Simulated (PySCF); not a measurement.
Gas-phase reaction: Al + CH3 → AlCH3

Energies from PySCF, thermal terms from the rigid-rotor harmonic-oscillator model, ideal gas at 1 bar. † marks an energy on the PBE0/def2-TZVP geometry and frequencies; other levels use their own. MP2 and CCSD(T) freeze the core. 6-31G* has spherical d functions here. Open shells (unrestricted): Al (multiplicity 2, electronic degeneracy 6), CH3 (multiplicity 2); the rest are closed-shell singlets. Spin-orbit splitting is ignored; it lowers the true energy and changes the entropy of Al. B3LYP is the form with VWN-RPA correlation. AlCH3: computed as isolated molecules; such fragments, hydroxides, amides, oligomers or adducts are transient or little studied in the gas. MP2 isn't extrapolated to the basis-set limit; its ΔH°(298 K) is -288.5 kJ in def2-SVP and -300.0 kJ in def2-TZVPP. CCSD(T) isn't extrapolated to the basis-set limit; its ΔH°(298 K) is -282.1 kJ in def2-SVP and -290.2 kJ in def2-TZVPP. The harmonic model lacks anharmonicity and excited electronic states, which grow with temperature; levels with a mode under 35 cm⁻¹ are left out.

| level | ΔE electronic, kJ | ΔH°(298 K), kJ | ΔS°(298 K), J/K | ΔG°(1800 K), kJ |
|---|---|---|---|---|
| B3LYP/def2-TZVP† | -285 | -280 | -119 | -62 |
| CCSD(T)/def2-TZVPP† | -295 | -290 | -119 | -72 |
| HF/6-31G* | -184 | -177 | -125 | 55 |
| MP2/def2-TZVPP† | -305 | -300 | -119 | -82 |
| PBE/def2-TZVP† | -298 | -294 | -119 | -75 |
| PBE0/def2-SVP† | -295 | -291 | -119 | -72 |
| PBE0/def2-TZVP | -290 | -286 | -119 | -67 |
| r2SCAN/def2-TZVP† | -280 | -276 | -119 | -57 |
| LDA/def2-TZVP† | -357 | -352 | -119 | -134 |
ΔH° is lowest at LDA/def2-TZVP† and highest at HF/6-31G*. No reference value is set beside these.
